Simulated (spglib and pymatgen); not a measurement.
The cell below is in an arbitrary setting: basis, origin, orientation and order of atoms are not standard.

```cif
data_Cl18Er3Li9
_chemical_formula_sum 'Cl18 Er3 Li9'
_space_group_name_H-M_alt 'P 1'
_space_group_IT_number 1
_cell_length_a 6.02401
_cell_length_b 19.99806
_cell_length_c 11.00960
_cell_angle_alpha 145.670
_cell_angle_beta 90.000
_cell_angle_gamma 107.531
loop_
_space_group_symop_operation_xyz
  'x, y, z'
loop_
_atom_site_label
_atom_site_type_symbol
_atom_site_fract_x
_atom_site_fract_y
_atom_site_fract_z
_atom_site_occupancy
Cl1 Cl 0.97523 0.90791 0.50164 1
Cl2 Cl 0.63003 0.57491 0.50364 1
Cl3 Cl 0.68663 0.12211 0.82294 1
Cl4 Cl 0.03353 0.46901 0.18494 1
Cl5 Cl 0.28413 0.22901 0.82394 1
Cl6 Cl 0.64343 0.57611 0.18494 1
Cl7 Cl 0.98473 0.90111 0.17204 1
Cl8 Cl 0.33323 0.78501 0.82374 1
Cl9 Cl 0.32863 0.24501 0.51374 1
Cl10 Cl 0.03183 0.45511 0.82394 1
Cl11 Cl 0.62833 0.56101 0.82294 1
Cl12 Cl 0.29623 0.24111 0.18194 1
Cl13 Cl 0.37773 0.80101 0.18194 1
Cl14 Cl 0.01843 0.45391 0.50164 1
Cl15 Cl 0.36563 0.78891 0.50364 1
Cl16 Cl 0.67713 0.12891 0.51374 1
Cl17 Cl 0.67933 0.13111 0.17204 1
Cl18 Cl 0.98253 0.89891 0.82374 1
Er1 Er 0.33093 0.01501 0.16984 1
Er2 Er 0.15976 0.34834 0.16984 1
Er3 Er 0.50209 0.68167 0.16984 1
Li1 Li 0.33093 0.01501 0.50779 1
Li2 Li 0.66888 0.35296 0.50779 1
Li3 Li 0.98723 0.67131 0.82614 1
Li4 Li 0.15168 0.33576 0.49059 1
Li5 Li 0.33093 0.01501 0.82614 1
Li6 Li 0.67463 0.35871 0.85724 1
Li7 Li 0.99298 0.67706 0.49394 1
Li8 Li 0.83093 0.01501 0.49059 1
Li9 Li 0.51018 0.69426 0.52834 1
```

Problem. Determine the space group and list the independent atoms.

Solution. Trigonal, point group 32, Pearson symbol hP30; the primitive cell holds 30 atoms. Sites, in one of the equivalent choices of origin:

Space group P321 (No. 150); a = b = 11.010 Å, c = 6.024 Å, α = β = 90.00°, γ = 120.00°

| atom | site | symmetry | x | y | z |
|---|---|---|---|---|---|
| Li | 3f | .2. | 0.6793 | 0.6793 | 0.5000 |
| Li | 3e | .2. | 0.0000 | 0.3379 | 0.0000 |
| Li | 3e | .2. | 0.0000 | 0.6563 | 0.0000 |
| Er | 2d | 3.. | 0.3333 | 0.6667 | 0.4955 |
| Er | 1a | 32. | 0.0000 | 0.0000 | 0.0000 |
| Cl | 6g | 1 | 0.1139 | 0.2300 | 0.2323 |
| Cl | 6g | 1 | 0.1071 | 0.5460 | 0.2486 |
| Cl | 6g | 1 | 0.4401 | 0.2140 | 0.2608 |

Structure: Materials Project mp-676361, relaxed with DFT. Worked out with spglib and pymatgen to 0.01 Å.
